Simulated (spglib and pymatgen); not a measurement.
```cif
data_Ba2Nd4O10Pd2
_chemical_formula_sum 'Ba2 Nd4 Pd2 O10'
_space_group_name_H-M_alt 'P4/mbm'
_space_group_IT_number 127
_space_group_name_Hall '-P 4 2ab'
_cell_length_a 6.81249
_cell_length_b 6.81249
_cell_length_c 5.98298
_cell_angle_alpha 90.000
_cell_angle_beta 90.000
_cell_angle_gamma 90.000
loop_
_atom_site_label
_atom_site_type_symbol
_atom_site_symmetry_multiplicity
_atom_site_Wyckoff_symbol
_atom_site_fract_x
_atom_site_fract_y
_atom_site_fract_z
_atom_site_occupancy
Ba1 Ba 2 a 0.00000 0.00000 0.00000 1
Nd1 Nd 4 h 0.17368 0.32632 0.50000 1
Pd1 Pd 2 d 0.00000 0.50000 0.00000 1
O1 O 2 b 0.50000 0.50000 0.50000 1
O2 O 8 k 0.35955 0.14045 0.25188 1
```

Task: Describe the stacking of atomic layers parallel to (001) and the surface mesh of an ideal cut.

Result: Surface mesh 6.812 Å × 6.812 Å, angle 90.0°, area 46.41 Å². The stacking repeats (up to a lateral shift) every 5.983 Å. Layers (atoms within 0.1 Å grouped), per mesh:

```csv
layer,height (Å),atoms,formal charge,gap to next (Å)
1,0.00,O4,-8,1.48
2,1.48,Nd4 O2,+8,1.48
3,2.97,O4,-8,1.51
4,4.48,Ba2 Pd2,+8,1.51
```

With formal charges Ba +2, Nd +3, Pd +2, O -2: every repeat unit of whole layers carries a dipole, Tasker type III (polar); the ideal cut needs charge compensation.

Coordinates from mp-8514 of the Materials Project (computed, not measured). Analysis: spglib and pymatgen, 0.01 Å.
